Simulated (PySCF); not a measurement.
Al(AsH2)(F)(OMe) (CH₅AlAsFO), SMILES C[O][Al]([F])[AsH2]. Coordinates come from a PBE-D3(BJ)/def2-SVP optimisation. The structure was generated by enumeration; whether it is a known compound was not checked. One conformer was computed; it need not be the lowest.

Computed equilibrium geometry at PBE-D3(BJ)/def2-SVP (PySCF confirms it by a frequency run) as a Z-matrix (one conformer of several):
```
O
C 1 1.4044
H 2 1.1131 1 110.36
H 2 1.1132 3 107.24 1 -120.37
H 2 1.1140 3 107.70 4 -115.69
Al 1 1.7031 2 138.61 3 122.17
F 6 1.6825 1 119.54 2 -1.30
As 6 2.4211 7 121.34 1 176.22
H 8 1.5415 6 88.58 7 135.31
H 8 1.5417 9 91.77 6 89.15
```
Charge 0, spin multiplicity 1.
